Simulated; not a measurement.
composition GaSi15, cell Ga4Si60, first heated far above this temperature, then brought to it [in the run: it was liquid; mean temperature 2113 K (target 2090 K); density 2.51 g/cm³, volume +7 % from the start cell's; mean pressure -0.5 GPa against a target of 0; one k-point, which a denser mesh shifts by 0.0 GPa in pressure and 0.09 eV/Å in forces]. The solute's share, one atom in sixteen, is far above doping levels in devices. Bonds are counted up to Ga-Ga 4.26 Å, Ga-Si 3.54 Å, Si-Si 3.30 Å.

Problem. What distribution of Si-Si-Si angles does PBE give?

Solution. mean 98°, standard deviation 33°.
(angle (°), p (1/°)): (1.5, 0.0000); (4.5, 0.0000); (7.5, 0.0000); (10.5, 0.0000); (13.5, 0.0000); (16.5, 0.0000); (19.5, 0.0000); (22.5, 0.0000); (25.5, 0.0000); (28.5, 0.0000); (31.5, 0.0000); (34.5, 0.0000); (37.5, 0.0000); (40.5, 0.0007); (43.5, 0.0033); (46.5, 0.0067); (49.5, 0.0094); (52.5, 0.0109); (55.5, 0.0109); (58.5, 0.0103); (61.5, 0.0097); (64.5, 0.0090); (67.5, 0.0086); (70.5, 0.0086); (73.5, 0.0090); (76.5, 0.0093); (79.5, 0.0094); (82.5, 0.0099); (85.5, 0.0099); (88.5, 0.0101); (91.5, 0.0102); (94.5, 0.0101); (97.5, 0.0103); (100.5, 0.0100); (103.5, 0.0100); (106.5, 0.0098); (109.5, 0.0093); (112.5, 0.0092); (115.5, 0.0089); (118.5, 0.0086); (121.5, 0.0083); (124.5, 0.0080); (127.5, 0.0075); (130.5, 0.0071); (133.5, 0.0069); (136.5, 0.0068); (139.5, 0.0062); (142.5, 0.0058); (145.5, 0.0055); (148.5, 0.0049); (151.5, 0.0044); (154.5, 0.0039); (157.5, 0.0036); (160.5, 0.0031); (163.5, 0.0028); (166.5, 0.0023); (169.5, 0.0018); (172.5, 0.0012); (175.5, 0.0008); (178.5, 0.0003)
